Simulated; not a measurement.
# YN/CaO: short-period superlattices, part 2 of 2

Aim: gap, minibands and decay constants of YN/CaO superlattices of several periods. The crystals are YN rock salt(001) and CaO rock salt(001), on a common net of side 3.472 Å (+0.0 % and +1.7 % against typed lattice constants near PBE's). Layer spacings come from each crystal relaxed along the normal on that net, and the joins take the mean spacing. The stacks are then relaxed. The first steps treat the bulk crystals alone. r2SCAN has lattice constants of its own, so the true strain differs.

r2SCAN DFT, plane waves, PAW files (the session's first sound run).

So far, gap on the k-mesh (eV): step 3 (band edges, strain 0, crystal YN rock salt(001)) 0.567; step 5 (band edges, strain 0.0166, crystal CaO rock salt(001)) 4.07.

## Step 9: Relaxation, stack YN 4 / CaO 2, atomic layers of each crystal 4×2

This step: r2SCAN DFT, plane waves, PAW files.

System of this step: YN (4) / CaO (2). The cell holds 12 atoms: 4 N, 4 Y, 2 O and 2 Ca. Cell: a = 3.472 Å, b = 3.472 Å, c = 14.515 Å, α = 90.0°, β = 90.0°, γ = 90.0°. Regions: 0: YN, 8 atoms (4 N and 4 Y); 1: CaO, 4 atoms (2 O and 2 Ca). The structure's axis is c.

The input, input.yaml:

```yaml
crystal:
  lattice:
    - [3.472, 0.0, 0.0]
    - [0.0, 3.472, 0.0]
    - [0.0, 0.0, 14.5154022903]
  atoms:
    - { symbol: "N", position: [0.0, 0.0, 0.0] }
    - { symbol: "Y", position: [0.5, 0.5, 0.0] }
    - { symbol: "N", position: [0.5, 0.5, 0.1683923344] }
    - { symbol: "Y", position: [0.0, 0.0, 0.1683923344] }
    - { symbol: "N", position: [0.0, 0.0, 0.3367846689] }
    - { symbol: "Y", position: [0.5, 0.5, 0.3367846689] }
    - { symbol: "N", position: [0.5, 0.5, 0.5051770033] }
    - { symbol: "Y", position: [0.0, 0.0, 0.5051770033] }
    - { symbol: O, position: [0.0, 0.0, 0.6709808361] }
    - { symbol: Ca, position: [0.5, 0.5, 0.6709808361] }
    - { symbol: O, position: [0.5, 0.5, 0.8341961672] }
    - { symbol: Ca, position: [0.0, 0.0, 0.8341961672] }
kpoints:
  mp_grid: { grid: [8, 8, 2] }
scf:
  occupations: { method: fixed }
  max_iter: 120
hamiltonian:
  xc: r2scan
output:
  eigenvalues: false
  forces: true
relax:
  f_tol: 0.02
  max_steps: 40
```

On the command line:

```console
dft run input.yaml --threads 4 --pin off --max-ram 10240MiB --backend cpu --events-out ev --progress --plain --runs-dir out
```

Run time: 30 s. Hardware: 4 threads of Arm Neoverse V2, shared host; peak memory 1.1 GiB.

Relaxation path:

| step | energy less that of the first step (eV) | largest force component (eV/Å) |
| --- | --- | --- |
| 1 | 0.0000 | 0.3276 |
| 2 | 0.0109 | 0.4824 |
| 3 | -0.0143 | 0.1572 |
| 4 | -0.0167 | 0.0325 |
| 5 | -0.0168 | 0.0033 |

Relaxation step 2 was tried and not accepted.

Forces are held to the 16 operations that the run works with; a distortion that breaks them can't arise in this run.

The atoms that moved most (Å):

| atom | dx | dy | dz | length |
| --- | --- | --- | --- | --- |
| N1 | 0.000 | 0.000 | 0.032 | 0.032 |
| N7 | 0.000 | 0.000 | -0.032 | 0.032 |
| O11 | 0.000 | 0.000 | 0.024 | 0.024 |
| O9 | 0.000 | 0.000 | -0.024 | 0.024 |
| Y8 | 0.000 | 0.000 | -0.015 | 0.015 |
| Y2 | 0.000 | 0.000 | 0.015 | 0.015 |
| N5 | 0.000 | 0.000 | 0.007 | 0.007 |
| N3 | 0.000 | 0.000 | -0.007 | 0.007 |

Final coordinates:

```xyz
12
Lattice="3.4720 0.0000 0.0000 0.0000 3.4720 0.0000 0.0000 0.0000 14.5154" Properties=species:S:1:pos:R:3 pbc="T T T"
N     0.0000    0.0000    0.0325
Y     1.7360    1.7360    0.0152
N     1.7360    1.7360    2.4371
Y     0.0000    0.0000    2.4453
N     0.0000    0.0000    4.8957
Y     1.7360    1.7360    4.8876
N     1.7360    1.7360    7.3004
Y     0.0000    0.0000    7.3176
O     0.0000    0.0000    9.7160
Ca    1.7360    1.7360    9.7410
O     1.7360    1.7360   12.1323
Ca    0.0000    0.0000   12.1072
```

Numbers from this step:

| Item | Value |
| --- | --- |
| free energy | -21781.8868 eV |
| Fermi energy | 10.82 eV |

The largest force component on a free atom ends at 0.0033 eV/Å.

## Step 10: Band edges of the superlattice, atomic layers of each crystal 4×2

Another period, with its own band edges.

The input, input.yaml:

```yaml
crystal:
  lattice:
    - [3.472, 0.0, 0.0]
    - [0.0, 3.472, 0.0]
    - [0.0, 0.0, 14.5154022903]
  atoms:
    - { symbol: "N", position: [0.0, 0.0, 0.0022370143] }
    - { symbol: "Y", position: [0.5, 0.5, 0.0010481644] }
    - { symbol: "N", position: [0.5, 0.5, 0.1678982226] }
    - { symbol: "Y", position: [0.0, 0.0, 0.1684621135] }
    - { symbol: "N", position: [0.0, 0.0, 0.3372787807] }
    - { symbol: "Y", position: [0.5, 0.5, 0.3367148898] }
    - { symbol: "N", position: [0.5, 0.5, 0.502939989] }
    - { symbol: "Y", position: [0.0, 0.0, 0.5041288389] }
    - { symbol: O, position: [0.0, 0.0, 0.6693574435] }
    - { symbol: Ca, position: [0.5, 0.5, 0.6710829883] }
    - { symbol: O, position: [0.5, 0.5, 0.8358195598] }
    - { symbol: Ca, position: [0.0, 0.0, 0.834094015] }
kpoints:
  mp_grid: { grid: [8, 8, 2] }
  band_path: { path: [VBM, CBM], npoints: 24 }
scf:
  occupations: { method: fixed }
  max_iter: 120
hamiltonian:
  xc: r2scan
output:
  eigenvalues: true
  write_potential: true
  write_density: true
  volumetric_format: npy
```

Elapsed: 28 s, on 4 threads; peak memory 1 GiB.

Numbers from this step:

```yaml
gap_on_the_k_mesh: 0.8038 eV
gap_on_path: 0.8038 eV, by band count; negative where bands overlap
```

Levels at VBM (eV): -3.70, -3.30, -2.55, -2.55, -2.39, -2.39, -2.21, -2.01, -1.55, -0.40, -0.40, -0.37, -0.37, -0.36, -0.23, -0.23, 0.00, 0.00, 0.80, 1.30, 1.93, 3.06, 3.11, 3.73, 3.88, 3.88, 4.41, 5.13, 5.14, 5.14.

The searched edges give 0.804 eV, as on the mesh.

## Step 11: Minibands and complex bands along the stacking, atomic layers of each crystal 4×2

This step: r2SCAN DFT, plane waves, PAW files; complex bands by layer matching along the plane's normal.

input.yaml: that of step 10 with these lines changed.

```diff
@@ -20,3 +20,2 @@
   mp_grid: { grid: [8, 8, 2] }
-  band_path: { path: [VBM, CBM], npoints: 24 }
 scf:
@@ -28,4 +27,6 @@
   eigenvalues: true
-  write_potential: true
-  write_density: true
-  volumetric_format: npy
+  transmission:
+    leads: [[0, 0]]
+    kpoints: [[0.0, 0.0], [0.5, 0.0]]
+    e_range: [-1.5, 2.3]
+    de: 0.05
```

Wall time 22 s (4 threads); peak memory 1 GiB; 67 s of CPU time.

Numbers from this step:

```
decay constant at the filling level, zone centre          : 0.1945 Å⁻¹
decay constant at the filling level, slowest listed point : 0.1945 Å⁻¹
```

Lower lead, k parallel (0, 0); values up to 1.242 1/Å, a degenerate pair printed once or twice; energies at which all values exceed this have no row. Table of Im kz of the slowest decaying states by energy, zero at the highest filled level on the SCF mesh:

| energy (eV) | decay 1 (Å⁻¹) | decay 2 (Å⁻¹) | decay 3 (Å⁻¹) | decay 4 (Å⁻¹) |
| --- | --- | --- | --- | --- |
| -1.400 | 0.216 | 0.633 | 0.724 | 0.883 |
| -1.200 | 0.0777 | 0.273 | 0.600 | 0.703 |
| -1.000 | 0.0838 | 0.310 | 0.564 | 0.667 |
| -0.800 | 0.0624 | 0.339 | 0.529 | 0.606 |
| -0.600 | 0.362 | 0.492 | 0.729 | - |
| -0.400 | 0.129 | 0.329 | 0.382 | 0.684 |
| -0.200 | 0.104 | 0.111 | 0.398 | 0.558 |
| 0.000 | 0.0196 | 0.147 | 0.413 | 0.581 |
| 0.200 | 0.174 | 0.305 | 0.425 | 0.519 |
| 0.400 | 0.194 | 0.364 | 0.436 | 0.444 |
| 0.600 | 0.210 | 0.346 | 0.396 | 0.446 |
| 0.800 | 0.0704 | 0.222 | 0.414 | 0.454 |
| 1.000 | 0.197 | 0.231 | 0.424 | 0.462 |
| 1.200 | 0.101 | 0.237 | 0.428 | 0.468 |
| 1.400 | 0.131 | 0.242 | 0.428 | 0.474 |
| 1.600 | 0.153 | 0.245 | 0.424 | 0.479 |
| 1.800 | 0.115 | 0.246 | 0.417 | 0.483 |
| 2.000 | 0.245 | 0.407 | 0.487 | 0.845 |
| 2.200 | 0.0742 | 0.243 | 0.395 | 0.490 |

Lower lead, k parallel (0.5, 0); values up to 1.242 1/Å, a degenerate pair printed once or twice; energies at which all values exceed this have no row. The Im kz of the slowest decaying states by energy, zero at the highest filled level on the SCF mesh:

| energy (eV) | decay 1 (Å⁻¹) | decay 2 (Å⁻¹) | decay 3 (Å⁻¹) | decay 4 (Å⁻¹) |
| --- | --- | --- | --- | --- |
| -1.50 | 0.541 | 0.546 | - | - |
| -1.35 | 0.178 | 0.547 | 0.576 | - |
| -1.20 | 0.246 | 0.551 | 0.599 | - |
| -1.05 | 0.289 | 0.554 | 0.617 | - |
| -0.90 | 0.320 | 0.555 | 0.632 | - |
| -0.75 | 0.346 | 0.555 | 0.643 | - |
| -0.60 | 0.368 | 0.553 | 0.653 | - |
| -0.45 | 0.388 | 0.550 | 0.660 | - |
| -0.30 | 0.406 | 0.546 | 0.667 | - |
| -0.15 | 0.424 | 0.539 | 0.671 | - |
| 0.00 | 0.442 | 0.529 | 0.675 | - |
| 0.15 | 0.465 | 0.465 | 0.513 | 0.513 |
| 0.30 | 0.491 | 0.679 | - | - |
| 0.50 | 0.493 | 0.680 | - | - |
| 0.65 | 0.494 | 0.680 | - | - |
| 0.80 | 0.494 | 0.679 | - | - |
| 0.95 | 0.493 | 0.677 | - | - |
| 1.10 | 0.492 | 0.675 | - | - |
| 1.25 | 0.490 | 0.672 | - | - |
| 1.40 | 0.488 | 0.668 | - | - |
| 1.55 | 0.485 | 0.664 | - | - |
| 1.70 | 0.481 | 0.659 | - | - |
| 1.85 | 0.477 | 0.654 | - | - |
| 2.00 | 0.473 | 0.649 | - | - |
| 2.15 | 0.467 | 0.642 | - | - |
| 2.30 | 0.462 | 0.636 | - | - |

At the listed wavevectors the last open channel is at -0.40 eV and the next at +1.25 eV on the grid, wider than the gap, since narrow bands can fall between grid energies. At +0.40 eV, the grid energy nearest the filling level (the middle of the gap on the SCF mesh), the slowest state at the listed wavevectors decays with κ = 0.195 Å⁻¹, its amplitude falling by e over 5.1 Å.

## Step 12: Relaxation, stack YN 3 / CaO 3, atomic layers of each crystal 3×3

This step: r2SCAN DFT, plane waves, PAW files.

System of this step: YN (3) / CaO (3). The cell holds 12 atoms: 3 N, 3 Y, 3 O and 3 Ca. Cell: a = 3.472 Å, b = 3.472 Å, c = 14.440 Å, α = 90.0°, β = 90.0°, γ = 90.0°. Regions: 0: YN, 6 atoms (3 N and 3 Y); 1: CaO, 6 atoms (3 O and 3 Ca). The structure's axis is c.

The input, input.yaml:

```yaml
crystal:
  lattice:
    - [3.472, 0.0, 0.0]
    - [0.0, 3.472, 0.0]
    - [0.0, 0.0, 14.4402560046]
  atoms:
    - { symbol: "N", position: [0.0, 0.0, 0.0] }
    - { symbol: "Y", position: [0.5, 0.5, 0.0] }
    - { symbol: "N", position: [0.5, 0.5, 0.1692686387] }
    - { symbol: "Y", position: [0.0, 0.0, 0.1692686387] }
    - { symbol: "N", position: [0.0, 0.0, 0.3385372775] }
    - { symbol: "Y", position: [0.5, 0.5, 0.3385372775] }
    - { symbol: O, position: [0.5, 0.5, 0.5052039441] }
    - { symbol: Ca, position: [0.0, 0.0, 0.5052039441] }
    - { symbol: O, position: [0.0, 0.0, 0.6692686387] }
    - { symbol: Ca, position: [0.5, 0.5, 0.6692686387] }
    - { symbol: O, position: [0.5, 0.5, 0.8333333333] }
    - { symbol: Ca, position: [0.0, 0.0, 0.8333333333] }
kpoints:
  mp_grid: { grid: [8, 8, 2] }
scf:
  occupations: { method: fixed }
  max_iter: 120
hamiltonian:
  xc: r2scan
output:
  eigenvalues: false
  forces: true
relax:
  f_tol: 0.02
  max_steps: 40
```

Elapsed: 27 s, on 4 threads; peak memory 1 GiB; 1.8 min of CPU time.

Step by step:

| step | energy less that of the first step (eV) | largest force component (eV/Å) |
| --- | --- | --- |
| 1 | 0.0000 | 0.3285 |
| 2 | -0.0046 | 0.2436 |
| 3 | -0.0126 | 0.0413 |
| 4 | -0.0126 | 0.0434 |
| 5 | -0.0128 | 0.0060 |

The run keeps the 16 symmetry operations that it works with, so distortions that break them were not tested.

The atoms that moved most (Å):

| atom | dx | dy | dz | length |
| --- | --- | --- | --- | --- |
| N5 | 0.000 | 0.000 | -0.030 | 0.030 |
| N1 | 0.000 | 0.000 | 0.030 | 0.030 |
| O11 | 0.000 | 0.000 | 0.016 | 0.016 |
| O7 | 0.000 | 0.000 | -0.016 | 0.016 |
| Y6 | 0.000 | 0.000 | -0.013 | 0.013 |
| Y2 | 0.000 | 0.000 | 0.013 | 0.013 |

The relaxed structure:

```xyz
12
Lattice="3.4720 0.0000 0.0000 0.0000 3.4720 0.0000 0.0000 0.0000 14.4403" Properties=species:S:1:pos:R:3 pbc="T T T"
N     0.0000    0.0000    0.0298
Y     1.7360    1.7360    0.0135
N     1.7360    1.7360    2.4443
Y     0.0000    0.0000    2.4443
N     0.0000    0.0000    4.8588
Y     1.7360    1.7360    4.8751
O     1.7360    1.7360    7.2788
Ca    0.0000    0.0000    7.2973
O     0.0000    0.0000    9.6644
Ca    1.7360    1.7360    9.6644
O     1.7360    1.7360   12.0500
Ca    0.0000    0.0000   12.0315
```

The largest force component on a free atom ends at 0.0060 eV/Å.

## Step 13: Band edges of the superlattice, atomic layers of each crystal 3×3

The input, input.yaml:

```yaml
crystal:
  lattice:
    - [3.472, 0.0, 0.0]
    - [0.0, 3.472, 0.0]
    - [0.0, 0.0, 14.4402560046]
  atoms:
    - { symbol: "N", position: [0.0, 0.0, 0.0020642195] }
    - { symbol: "Y", position: [0.5, 0.5, 0.0009332905] }
    - { symbol: "N", position: [0.5, 0.5, 0.1692686387] }
    - { symbol: "Y", position: [0.0, 0.0, 0.1692686387] }
    - { symbol: "N", position: [0.0, 0.0, 0.336473058] }
    - { symbol: "Y", position: [0.5, 0.5, 0.337603987] }
    - { symbol: O, position: [0.5, 0.5, 0.5040637839] }
    - { symbol: Ca, position: [0.0, 0.0, 0.5053440651] }
    - { symbol: O, position: [0.0, 0.0, 0.6692686387] }
    - { symbol: Ca, position: [0.5, 0.5, 0.6692686387] }
    - { symbol: O, position: [0.5, 0.5, 0.8344734936] }
    - { symbol: Ca, position: [0.0, 0.0, 0.8331932124] }
kpoints:
  mp_grid: { grid: [8, 8, 2] }
  band_path: { path: [VBM, CBM], npoints: 24 }
scf:
  occupations: { method: fixed }
  max_iter: 120
hamiltonian:
  xc: r2scan
output:
  eigenvalues: true
  write_potential: true
  write_density: true
  volumetric_format: npy
```

Run time: 28 s. Hardware: 4 threads; peak memory 1 GiB; 1.8 min of CPU time.

The searched edges give 0.909 eV, as on the mesh.

Between step 7 and this run (12 atoms and atomic layers of each crystal 3×3) the value for the gap on the k-mesh moves from 0.819 eV to 0.909 eV.

## Step 14: Minibands and complex bands along the stacking, atomic layers of each crystal 3×3

This step: r2SCAN DFT, plane waves, PAW files; complex bands by layer matching along the plane's normal.

input.yaml: that of step 13 with these lines changed.

```diff
@@ -20,3 +20,2 @@
   mp_grid: { grid: [8, 8, 2] }
-  band_path: { path: [VBM, CBM], npoints: 24 }
 scf:
@@ -28,4 +27,6 @@
   eigenvalues: true
-  write_potential: true
-  write_density: true
-  volumetric_format: npy
+  transmission:
+    leads: [[0, 0]]
+    kpoints: [[0.0, 0.0], [0.5, 0.0]]
+    e_range: [-1.5, 2.41]
+    de: 0.06
```

Wall time 17 s (4 threads); peak memory 1 GiB; 62 s of CPU time.

At the listed wavevectors the last open channel is at -0.54 eV and the next at +1.56 eV on the grid, wider than the gap, since narrow bands can fall between grid energies. At +0.48 eV, the grid energy nearest the filling level (the middle of the gap on the SCF mesh), the slowest state at the listed wavevectors decays with κ = 0.232 Å⁻¹, its amplitude falling by e over 4.3 Å.

## Step 15: A check of the settings

This step: r2SCAN DFT, plane waves, PAW files; complex bands by layer matching along the plane's normal; changed: kpoints.mp_grid.shift = [0.5, 0.5, 0.5], hamiltonian.hubbard = {"sites": [{"species": "Y", "l": "d", "u_eff": 1.0}], "double_counting": "amf"}, total_charge = 1.

This run repeats an earlier one, its twin (the minibands run), with four settings changed (kpoints.mp_grid.shift, hamiltonian.hubbard.sites, hamiltonian.hubbard.double_counting, total_charge; files written aside). It is meant to test how the run responds to these settings.

input.yaml: that of step 14 with these lines changed.

```diff
@@ -19,3 +19,3 @@
 kpoints:
-  mp_grid: { grid: [8, 8, 2] }
+  mp_grid: { grid: [8, 8, 2], shift: [0.5, 0.5, 0.5] }
 scf:
@@ -25,2 +25,3 @@
   xc: r2scan
+  hubbard: { sites: [{ species: "Y", l: d, u_eff: 1.0 }], double_counting: amf }
 output:
@@ -32 +33,2 @@
     de: 0.06
+total_charge: 1
```

The job ended after 0.13 s (4 threads; peak memory 0.093 GiB).

The run ended with an error.

The program's message: “Error: inconsistent input (scf.occupations.method, magnetization): a σ = 0 step fill (method: fixed, or a smearing width below the step floor) cannot realise an odd electron count (95) without a locke …”

## Step 16: What came out

| Item | Value |
| --- | --- |
| gap, 4+4 layers | 0.819 eV |
| gap, 4+2 layers | 0.804 eV |
| gap, 3+3 layers | 0.909 eV |
| least decay at +0.40 eV, listed points, 4+4 layers | 0.228 Å⁻¹ |
| least decay at +0.40 eV, listed points, 4+2 layers | 0.195 Å⁻¹ |
| least decay at +0.48 eV, listed points, 3+3 layers | 0.232 Å⁻¹ |

What this shows: The gap is smallest for 4+2 layers and largest for 3+3, a spread of 0.11 eV (0.804 to 0.909 eV). Both layers differ between these two. Thickening the second crystal alone, from 2 to 4 planes, takes the gap from 0.804 to 0.819 eV. r2SCAN still narrows gaps, if less than LDA and GGA do.

[Logs are printed without paths, hosts, clocks, repeated set-up lines and the standing remarks that a program may print on its own settings, such as how far it seeks lower states.]

[Hosts, paths, dates, database ids (printed as entryN), source tags and the programs' standing remarks are cut or masked in the printed files.]
